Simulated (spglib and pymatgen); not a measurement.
# CeSiRh2 in Cmcm

Space group Cmcm (No. 63); a = 4.017 Å, b = 18.020 Å, c = 4.037 Å, α = β = γ = 90.00°

```json
[
 {"atom": "Ce", "site": "4c", "symmetry": "m2m", "x": "0.0000", "y": "0.0985", "z": "0.2500"},
 {"atom": "Si", "site": "4c", "symmetry": "m2m", "x": "0.0000", "y": "0.3204", "z": "0.2500"},
 {"atom": "Rh", "site": "4c", "symmetry": "m2m", "x": "0.0000", "y": "0.4513", "z": "0.2500"},
 {"atom": "Rh", "site": "4c", "symmetry": "m2m", "x": "0.0000", "y": "0.2498", "z": "0.7500"}
]
```

**Question.** What layers does a cut along (100) meet, and what is the surface unit cell?

**Answer.** Surface mesh 4.037 Å × 18.020 Å, angle 90.0°, area 72.75 Å². The stacking repeats (up to a lateral shift) every 2.009 Å. Layers (atoms within 0.1 Å grouped), per mesh:

```csv
layer,height (Å),atoms,gap to next (Å)
1,0.00,Ce2 Rh4 Si2,2.01
```

The structure is the DFT-relaxed one (GGA, GGA+U or r2SCAN) of Materials Project entry mp-31078. (spglib and pymatgen; tolerance 0.01 Å.)
